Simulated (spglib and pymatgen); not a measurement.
```cif
data_Mn4O6Pr4Se4
_chemical_formula_sum 'Pr4 Mn4 Se4 O6'
_space_group_name_H-M_alt 'I4/mmm'
_space_group_IT_number 139
_space_group_name_Hall '-I 4 2'
_cell_length_a 4.17089
_cell_length_b 4.17089
_cell_length_c 19.07780
_cell_angle_alpha 90.000
_cell_angle_beta 90.000
_cell_angle_gamma 90.000
loop_
_atom_site_label
_atom_site_type_symbol
_atom_site_symmetry_multiplicity
_atom_site_Wyckoff_symbol
_atom_site_fract_x
_atom_site_fract_y
_atom_site_fract_z
_atom_site_occupancy
Pr1 Pr 4 e 0.00000 0.00000 0.31092 1
Mn1 Mn 4 c 0.00000 0.50000 0.00000 1
Se1 Se 4 e 0.00000 0.00000 0.10146 1
O1 O 4 d 0.00000 0.50000 0.25000 1
O2 O 2 b 0.00000 0.00000 0.50000 1
```

Question: Compute the powder pattern for Mo Kα radiation (λ = 0.71073 Å).

Answer: Simulated powder pattern, Mo Kα, λ = 0.71073 Å (kinematic, ideal powder, no thermal factors, no anomalous dispersion; the 30 strongest lines at most, above 1 %, up to 2θ = 45°):

| 2θ (°) | I/Imax (%) | hkl |
|---|---|---|
| 4.27 | 6.3 | (002) |
| 11.70 | 30 | (103) |
| 12.83 | 4.4 | (006) |
| 13.84 | 28 | (110) |
| 14.49 | 24 | (112) |
| 14.50 | 100 | (105) |
| 16.29 | 24 | (114) |
| 19.62 | 41 | (200) |
| 21.47 | 10.0 | (0 0 10) |
| 21.68 | 7.3 | (109) |
| 22.10 | 20 | (118) |
| 22.90 | 11 | (213) |
| 24.49 | 47 | (215) |
| 25.63 | 10 | (1 1 10) |
| 27.89 | 14 | (220) |
| 29.25 | 16 | (2 0 10) |
| 29.40 | 6.1 | (219) |
| 31.26 | 6.2 | (310) |
| 31.57 | 16 | (305)+(312) |
| 32.47 | 5.7 | (314) |
| 33.39 | 6.7 | (1 1 14) |
| 33.97 | 4.4 | (1 0 15) |
| 35.47 | 8.5 | (2 2 10) |
| 35.86 | 8.3 | (318) |
| 37.45 | 12 | (325) |
| 38.24 | 6.5 | (3 1 10)+(3 0 11) |
| 39.53 | 5.3 | (2 1 15) |
| 42.62 | 9.0 | (415)+(332) |
| 44.04 | 5.2 | (3 1 14) |
| 44.80 | 5.7 | (420) |

Coordinates from mp-1078664 of the Materials Project (computed, not measured). Worked out with spglib and pymatgen to 0.01 Å.
